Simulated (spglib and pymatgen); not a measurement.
```cif
data_Br24Rb8Tl4Y4
_chemical_formula_sum 'Rb8 Y4 Tl4 Br24'
_space_group_name_H-M_alt 'Fm-3m'
_space_group_IT_number 225
_space_group_name_Hall '-F 4 2 3'
_cell_length_a 11.98654
_cell_length_b 11.98654
_cell_length_c 11.98654
_cell_angle_alpha 90.000
_cell_angle_beta 90.000
_cell_angle_gamma 90.000
loop_
_atom_site_label
_atom_site_type_symbol
_atom_site_symmetry_multiplicity
_atom_site_Wyckoff_symbol
_atom_site_fract_x
_atom_site_fract_y
_atom_site_fract_z
_atom_site_occupancy
Rb1 Rb 8 c 0.25000 0.25000 0.25000 1
Y1 Y 4 a 0.00000 0.00000 0.00000 1
Tl1 Tl 4 b 0.50000 0.50000 0.50000 1
Br1 Br 24 e 0.00000 0.00000 0.23336 1
```

Q: Treat the ions as point charges Rb +1, Y +3, Tl +1, Br -1: what are the Madelung potentials and the lattice sum per formula unit?

A: Ewald energy -66.78 eV per Rb2YTlBr6 (-6443 kJ/mol). Potentials: Rb (8c) -6.45 V, Y (4a) -20.70 V, Tl (4b) -9.31 V, Br (24e) 8.21 V (zero of potential: the cell average). This is the point-charge term alone, without repulsion, polarisation or covalency.

Coordinates from mp-1114112 of the Materials Project (computed, not measured). Worked out with spglib and pymatgen to 0.01 Å.
